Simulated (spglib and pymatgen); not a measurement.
Film: Fe3B, I-4 (No. 82), a = b = 8.5815 Å, c = 4.2455 Å, α = β = γ = 90.00°.

Substrate: SrTiO3, Pm-3m (No. 221), a = b = c = 3.9127 Å, α = β = γ = 90.00°; face (001).

### Question
Find a small coincidence cell for low-index faces of Fe3B on SrTiO3 (001), and its misfit.

### Answer
One answer among several that fit: lattice matching after Zur and McGill, cells up to 250 Å², about 3 % in length and 1 % in angle, strain as put on the film; geometry alone, chemistry at the interface ignored.

| film face | film meshes | substrate meshes | area (Å²) | side 1 (Å) | side 2 (Å) | angle (°) | strain 1 (%) | strain 2 (%) |
|---|---|---|---|---|---|---|---|---|
| (001) | 1 | 5 | 76.5 | 8.75 | 8.75 | 90.0 | +2.0 | +2.0 |
| (100) | 2 | 5 | 76.5 | 8.75 | 8.75 | 90.0 | +3.0 | +2.0 |
| (110) | 6 | 10 | 153.1 | 12.37 | 12.37 | 90.0 | +2.0 | -2.9 |
| (101) | none | – | – | – | – | – | – | – |

SrTiO3: Coordinates from mp-5229 of the Materials Project (computed, not measured).

Coordinates from mp-1181327 of the Materials Project (computed, not measured). Analysis: spglib and pymatgen, 0.01 Å.
